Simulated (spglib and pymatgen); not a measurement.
Total pair distribution g(r) of the ideal crystal, all pairs weighted alike, broadened by a Gaussian of σ = 0.08 Å:

(r (Å), g(r)): (2.6, 0.00); (2.7, 0.03); (2.8, 0.86); (2.9, 5.22); (3.0, 6.61); (3.1, 1.76); (3.2, 0.18); (3.3, 1.20); (3.4, 3.89); (3.5, 2.64); (3.6, 0.38); (3.7, 0.01); (3.8, 0.00); (3.9, 0.00); (4.0, 0.00); (4.1, 0.00); (4.2, 0.00); (4.3, 0.00); (4.4, 0.00); (4.5, 0.00); (4.6, 0.04); (4.7, 0.76); (4.8, 3.45); (4.9, 3.27); (5.0, 0.65); (5.1, 0.03); (5.2, 0.00); (5.3, 0.00); (5.4, 0.01); (5.5, 0.42); (5.6, 3.43); (5.7, 5.84); (5.8, 2.50); (5.9, 1.79); (6.0, 1.33)

Question: Which structure gives this pair distribution?
A) Li3Mg, Fm-3m (No. 225), a = b = c = 6.8578 Å, α = β = γ = 90.00°
B) Li3Mg, Imm2 (No. 44), a = 3.0962 Å, b = 9.9804 Å, c = 5.2686 Å, α = β = γ = 90.00°
C) Li3Mg, I4/mmm (No. 139), a = b = 4.3159 Å, c = 8.5564 Å, α = β = γ = 90.00°
D) Li3Mg, Pmm2 (No. 25), a = 3.0513 Å, b = 5.0553 Å, c = 5.2769 Å, α = β = γ = 90.00°

Answer: A, Li3Mg, Fm-3m (No. 225), a = b = c = 6.8578 Å, α = β = γ = 90.00°

Other candidates: Li3Mg, DFT-relaxed, Materials Project mp-1094159; Li3Mg, DFT-relaxed, Materials Project mp-1094591; Li3Mg, DFT-relaxed, Materials Project mp-976139.

Structure: Materials Project mp-976256, relaxed with DFT. Worked out with spglib and pymatgen to 0.01 Å.
